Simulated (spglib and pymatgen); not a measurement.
# LiCr(GeO₃)₂: a form to analyse

```yaml
crystal:
  lattice:
    - [5.06289, -4.27607, 0.00000]
    - [5.06289, 4.27607, 0.00000]
    - [-1.98489, 0.00000, 5.11359]
  atoms:
    - { symbol: Li, position: [0.27580, 0.72420, 0.75000] }
    - { symbol: Li, position: [0.72420, 0.27580, 0.25000] }
    - { symbol: Cr, position: [0.91463, 0.08537, 0.75000] }
    - { symbol: Cr, position: [0.08537, 0.91463, 0.25000] }
    - { symbol: Ge, position: [0.38503, 0.19443, 0.74828] }
    - { symbol: Ge, position: [0.61497, 0.80557, 0.25172] }
    - { symbol: Ge, position: [0.80557, 0.61497, 0.75172] }
    - { symbol: Ge, position: [0.19443, 0.38503, 0.24828] }
    - { symbol: O, position: [0.19440, 0.01150, 0.64206] }
    - { symbol: O, position: [0.80560, 0.98850, 0.35794] }
    - { symbol: O, position: [0.98850, 0.80560, 0.85794] }
    - { symbol: O, position: [0.01150, 0.19440, 0.14206] }
    - { symbol: O, position: [0.63865, 0.07493, 0.78564] }
    - { symbol: O, position: [0.36135, 0.92507, 0.21436] }
    - { symbol: O, position: [0.92507, 0.36135, 0.71436] }
    - { symbol: O, position: [0.07493, 0.63865, 0.28564] }
    - { symbol: O, position: [0.33016, 0.39314, 0.57693] }
    - { symbol: O, position: [0.66984, 0.60686, 0.42307] }
    - { symbol: O, position: [0.60686, 0.66984, 0.92307] }
    - { symbol: O, position: [0.39314, 0.33016, 0.07693] }
```

Question: Compute the reciprocal basis b1, b2, b3 (a_i·b_j = 2π δ_ij).

Answer: rows in 1/Å:
```
 0.6205  -0.7347   0.2409
 0.6205   0.7347   0.2409
 0.0000   0.0000   1.2287
```

Zone volume 1.120 Å⁻³.

Question: Reduce the Γ-centred 6×6×8 Monkhorst–Pack mesh by symmetry and time reversal: how many points are left?

Answer: 89 of 288.

Coordinates from mp-1105411 of the Materials Project (computed, not measured). Worked out with spglib and pymatgen to 0.01 Å.
